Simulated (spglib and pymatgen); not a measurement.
Space group P2₁ (No. 4); a = 6.4662 Å, b = 10.1411 Å, c = 6.6999 Å, α = γ = 90.00°, β = 107.79°

```csv
atom,site,symmetry,x,y,z
K,2a,1,0.3050,0.1543,0.8170
V,2a,1,0.6114,0.0049,0.3881
H,2a,1,0.2358,0.7116,0.3139
H,2a,1,0.8842,0.3580,0.0800
H,2a,1,0.0162,0.3622,0.3155
H,2a,1,0.6730,0.2673,0.2550
H,2a,1,0.2069,0.5824,0.1841
H,2a,1,0.4629,0.2704,0.3370
Se,2a,1,0.0695,0.0011,0.2657
O,2a,1,0.5369,0.9528,0.1428
O,2a,1,0.3212,0.3669,0.4664
O,2a,1,0.5487,0.2132,0.2703
O,2a,1,0.3054,0.6248,0.3114
O,2a,1,0.0803,0.5587,0.5833
O,2a,1,0.3216,0.0360,0.4307
O,2a,1,0.0178,0.0855,0.0459
O,2a,1,0.0423,0.8403,0.2210
O,2a,1,0.8667,0.3699,0.2191
```

Primitive lattice vectors (Å):
```
 6.4662   0.0000   0.0000
 0.0000  10.1411   0.0000
-2.0475   0.0000   6.3793
```

### Question
Compute the reciprocal basis b1, b2, b3 (a_i·b_j = 2π δ_ij).

### Answer
rows in 1/Å:
```
0.9717  0.0000  0.3119
0.0000  0.6196  0.0000
0.0000  0.0000  0.9849
```

Zone volume 0.5930 Å⁻³.

### Question
How many irreducible k-points remain of a Γ-centred 4×4×4 mesh, with time reversal?

### Answer
30 of 64.

Structure: Materials Project mp-1201848, relaxed with DFT. By spglib and pymatgen, symprec 0.01 Å.
